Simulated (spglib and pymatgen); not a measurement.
# LaCeB₁₂ in P4/mmm

Space group P4/mmm (No. 123); a = 4.140 Å, b = 4.140 Å, c = 8.284 Å, α = 90.00°, β = 90.00°, γ = 90.00°

```json
[
 {"atom": "La", "site": "1b", "symmetry": "4/mmm", "x": "0.0000", "y": "0.0000", "z": "0.5000"},
 {"atom": "Ce", "site": "1a", "symmetry": "4/mmm", "x": "0.0000", "y": "0.0000", "z": "0.0000"},
 {"atom": "B", "site": "8t", "symmetry": ".m.", "x": "0.1996", "y": "0.5000", "z": "0.2491"},
 {"atom": "B", "site": "2h", "symmetry": "4mm", "x": "0.5000", "y": "0.5000", "z": "0.3996"},
 {"atom": "B", "site": "2h", "symmetry": "4mm", "x": "0.5000", "y": "0.5000", "z": "0.0995"}
]
```

**Question.** Describe the stacking of atomic layers parallel to (001) and the surface mesh of an ideal cut.

**Answer.** Surface mesh 4.140 Å × 4.140 Å, angle 90.0°, area 17.14 Å². The stacking repeats (up to a lateral shift) every 8.284 Å. Layers (atoms within 0.1 Å grouped), per mesh:

| layer | height (Å) | atoms | gap to next (Å) |
|---|---|---|---|
| 1 | 0.00 | B | 0.83 |
| 2 | 0.83 | La | 0.83 |
| 3 | 1.66 | B | 1.25 |
| 4 | 2.91 | B4 | 1.24 |
| 5 | 4.15 | B | 0.82 |
| 6 | 4.97 | Ce | 0.82 |
| 7 | 5.80 | B | 1.24 |
| 8 | 7.04 | B4 | 1.25 |

Coordinates from mp-1222912 of the Materials Project (computed, not measured). Analysis: spglib and pymatgen, 0.01 Å.
